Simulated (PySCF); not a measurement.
Gas-phase reaction: AlCl2 + Al2F6 ⇌ 2 AlClF2 + AlF2

Energies from PySCF, thermal terms from the rigid-rotor harmonic-oscillator model, ideal gas at 1 bar. Table values come from the NASA 1993 polynomials. After a fit of one offset per element over all species, the range-separated, M06-2X, PBE0/def2-QZVP and CCSD(T)/def2-TZVPP enthalpies, where run, lie to one side of the table for AlCl2 (+44 kJ/mol), Al2F6 (+36 kJ/mol), AlF2 (+60 kJ/mol): a fault of the table's entry, another state or a shared error of the levels is possible; this was not checked at source. † marks an energy on the PBE0/def2-TZVP geometry and frequencies. CCSD(T) freezes the core. Open shells (unrestricted): AlCl2 (multiplicity 2), AlF2 (multiplicity 2); the rest are closed-shell singlets. CCSD(T) isn't extrapolated to the basis-set limit. The table's entry may be an old estimate for AlCl2, Al2F6, AlClF2, AlF2 (not checked at source).

ωB97M-V/def2-TZVP† gives ΔH°(298 K) = 206.7 kJ.

Question: What does CCSD(T)/def2-SVP† give, and where does the table lie?

Answer: CCSD(T)/def2-SVP†: 253.4 kJ. Table: 221.1 kJ.
